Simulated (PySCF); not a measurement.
A structure optimised at r2SCAN-D4/def2-SVP, used in a PySCF frequency run:

```xyz
10

C     -1.5453    -1.2375     0.8840
C     -0.3694    -0.4581     0.3918
Br    -0.8475     1.2226    -0.4345
C      0.8947    -0.7889     0.4595
C      2.1649    -1.0970     0.5773
F      2.8394    -1.7987    -0.3463
H     -1.2123    -2.1788     1.3436
H     -2.1117    -0.6502     1.6241
H     -2.2297    -1.4629     0.0507
H      2.7939    -0.8210     1.4323
```

### Question
Write its SMILES and formula.

### Answer
CC(Br)=C=CF, C4H4BrF

### Question
What are its rotational constants (standard atomic weights)?

### Answer
4.1631, 1.0366, 0.86391 GHz
